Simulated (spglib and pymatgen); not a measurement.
# LaGe: a form to analyse

Input:

```cif
data_Ge4La4
_chemical_formula_sum 'La4 Ge4'
_space_group_name_H-M_alt 'P 1'
_space_group_IT_number 1
_cell_length_a 7.29554
_cell_length_b 7.29554
_cell_length_c 6.76916
_cell_angle_alpha 90.000
_cell_angle_beta 90.000
_cell_angle_gamma 143.313
loop_
_space_group_symop_operation_xyz
  'x, y, z'
loop_
_atom_site_label
_atom_site_type_symbol
_atom_site_fract_x
_atom_site_fract_y
_atom_site_fract_z
_atom_site_occupancy
La1 La 0.95257 0.04743 0.25000 1
La2 La 0.04743 0.95257 0.75000 1
La3 La 0.77465 0.22535 0.75000 1
La4 La 0.22535 0.77465 0.25000 1
Ge1 Ge 0.59904 0.40096 0.44396 1
Ge2 Ge 0.40096 0.59904 0.55604 1
Ge3 Ge 0.40096 0.59904 0.94396 1
Ge4 Ge 0.59904 0.40096 0.05604 1
```

Task: Find the space group, the conventional cell and the occupied Wyckoff positions.

Result: Orthorhombic, point group mmm, Pearson symbol oS16; the primitive cell holds 8 atoms. Sites, in one of the equivalent choices of origin:

Space group Cmcm (No. 63); a = 4.5920 Å, b = 13.8497 Å, c = 6.7692 Å, α = β = γ = 90.00°

| atom | site | symmetry | x | y | z |
|---|---|---|---|---|---|
| La | 4c | m2m | 0.0000 | 0.0474 | 0.2500 |
| La | 4c | m2m | 0.0000 | 0.2253 | 0.7500 |
| Ge | 8f | m.. | 0.0000 | 0.4010 | 0.0560 |

Structure: Materials Project mp-1084830, relaxed with DFT. Analysis: spglib and pymatgen, 0.01 Å.
